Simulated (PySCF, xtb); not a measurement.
Al(Cl)(H)(SH) (AlClH₂S), SMILES [SH][AlH][Cl].

GFN2-xTB run with xtb 6.7.1 at its own geometry gives an orbital gap of 4.17 eV and a dipole moment of 1.64 D.

The structure is a stationary point at PBE0-D3(BJ)/def2-TZVP. Other conformers were not sampled.

### Question
What does CAM-B3LYP/def2-TZVPD (PySCF) give? (The exact figures need the calculation; the answer reports its results.)

### Answer
gap 9.03 eV (levels -9.39 and -0.36 eV), dipole 0.34 D.
